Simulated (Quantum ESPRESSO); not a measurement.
Ba4S3O (changed cell): field gradients at the nuclei

```xyz
8
Lattice="6.3026 0.0000 0.0000 0.0000 6.3026 0.0000 0.0000 0.0000 6.3026" Properties=species:S:1:pos:R:3 pbc="T T T"
Ba     0.0000     0.0000     0.0000
O      3.1513     0.0000     0.0000
Ba     0.0000     3.1513     3.1513
S      3.1513     3.1513     3.1513
Ba     3.1513     0.0000     3.1513
S      0.0000     0.0000     3.1513
Ba     3.1513     3.1513     0.0000
S      0.0000     3.1513     0.0000
```
The cell was made here from a computed Materials Project entry: one of 4 S replaced by O, cell and atoms relaxed (PBE without dispersion, pw.x of a modified build of Quantum ESPRESSO, symmetry kept). The parent is BaS in Fm-3m; whether this form has been observed was not checked. The swapped cell is a model, not a known phase. Stability against distortions was not tested.

Principal values are ordered |Vxx| ≤ |Vyy| ≤ |Vzz|, η = (Vxx − Vyy)/Vzz, and C_Q = eQVzz/h is given by its size. Cores are frozen. Ba had no test against all-electron runs. Spin–orbit coupling is left out, a limit on Ba.

Quadrupole moments taken as inputs (sizes, barn, from the tables of PySCF and pymatgen): ¹³⁷Ba 0.245, ¹⁷O 0.0256, ³³S 0.0678.

### Question
What do the calculations give at each independent site (field gradients by a PBE PAW density (pw.x of Quantum ESPRESSO, JTH datasets) with the all-electron reconstruction of Petrilli and co-workers, 22.5 Ha, k-mesh 4×4×4 through Γ)?

### Answer
| site | site symmetry | Vzz (10²¹ V/m²) | η_Q | ∣C_Q∣ (MHz) |
|---|---|---|---|---|
| Ba1 (atoms 1, 5, 7) | 4/mmm | 6.13 | 0.00 | 36.3 (¹³⁷Ba) |
| O (atom 2) | m-3m | 0 | – | 0 (¹⁷O) |
| Ba2 (atom 3) | m-3m | 0 | – | 0 (¹³⁷Ba) |
| S (atoms 4, 6, 8) | 4/mmm | under 0.2 | – | under 0.32 (³³S) |
